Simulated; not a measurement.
Potential energy curve for NH, singlet (an excited spin state: the ground state is a triplet).

Levels of theory: CASSCF(6,5)/cc-pVTZ; RCCSD = CCSD on RHF/cc-pVTZ, frozen core.

The active space was taken from AVAS on the full valence shells. The lowest solution found at each distance is kept, so the active orbitals can change their character along the curve. Natural occupation numbers of the active orbitals and the T1 diagnostic of RCCSD:

```csv
R / Å,occupations,T1
0.73,2.00 1.99 1.00 1.00 0.01,0.006
0.80,2.00 1.99 1.00 1.00 0.01,0.006
0.85,2.00 1.99 1.00 1.00 0.01,0.006
0.89,2.00 1.99 1.00 1.00 0.01,0.006
0.93,2.00 1.99 1.00 1.00 0.01,0.006
0.97,2.00 1.98 1.00 1.00 0.02,0.006
0.99,2.00 1.98 1.00 1.00 0.02,0.007
1.03,2.00 1.98 1.00 1.00 0.02,0.007
1.07,2.00 1.97 1.00 1.00 0.03,0.007
1.11,2.00 1.97 1.00 1.00 0.03,0.008
1.14,2.00 1.97 1.00 1.00 0.03,0.008
1.22,2.00 1.96 1.00 1.00 0.05,0.009
1.29,2.00 1.94 1.00 1.00 0.06,0.010
1.39,2.00 1.92 1.00 1.00 0.08,0.011
1.50,2.00 1.89 1.00 1.00 0.11,0.014
1.62,2.00 1.84 1.00 1.00 0.16,0.017
1.82,2.00 1.75 1.00 1.00 0.25,0.022
1.99,2.00 1.65 1.00 1.00 0.35,—
2.26,2.00 1.49 1.00 1.00 0.51,—
2.55,2.00 1.34 1.00 1.00 0.66,—
2.97,2.00 1.18 1.00 1.00 0.82,—
3.45,2.00 1.00 1.00 1.00 1.00,—
```

A dash means that the run gave no value there, or that the column was ended at a point which the program doubted or which failed a test of continuity chosen for this set; such a test can also cut sound points.

The T1 diagnostic of CCSD on the restricted reference of RCCSD exceeds 0.045 at 2.55 to 3.45 Å.
